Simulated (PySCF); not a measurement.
Gas-phase reaction: 3 GaCl2NH2 + 3 Cl ⇌ 3 GaCl3 + N + 2 NH3

Computed with PySCF and rigid-rotor harmonic-oscillator thermochemistry at 1 bar. † marks an energy on the PBE0/def2-TZVP geometry and frequencies; other levels use their own. MP2 and CCSD(T) freeze the core. 6-31G* has spherical d functions here. Open shells (unrestricted): Cl (multiplicity 2), N (multiplicity 4); the rest are closed-shell singlets. Spin-orbit splitting is ignored; it lowers the true energy and changes the entropy of Cl. Ga: all electrons, no relativistic terms. GaCl2NH2: computed as isolated molecules; such fragments, hydroxides, amides, oligomers or adducts are transient or little studied in the gas. MP2 isn't extrapolated to the basis-set limit. CCSD(T) isn't extrapolated to the basis-set limit. Warning, point group unlike the PBE0 one: GaCl2NH2 (PBE/def2-SVP).

```csv
level,"ΔH°(298 K), kJ"
CCSD(T)/def2-SVP†,-294
CCSD(T)/def2-TZVPP†,-296
HF/6-31G*,___
MP2/def2-TZVPP†,___
PBE/def2-SVP,-270
PBE0/def2-TZVP,___
```

Question: Complete the blanks.

Answer: 
- HF/6-31G*, ΔH°(298 K), kJ: -344
- MP2/def2-TZVPP†, ΔH°(298 K), kJ: -308
- PBE0/def2-TZVP, ΔH°(298 K), kJ: -298
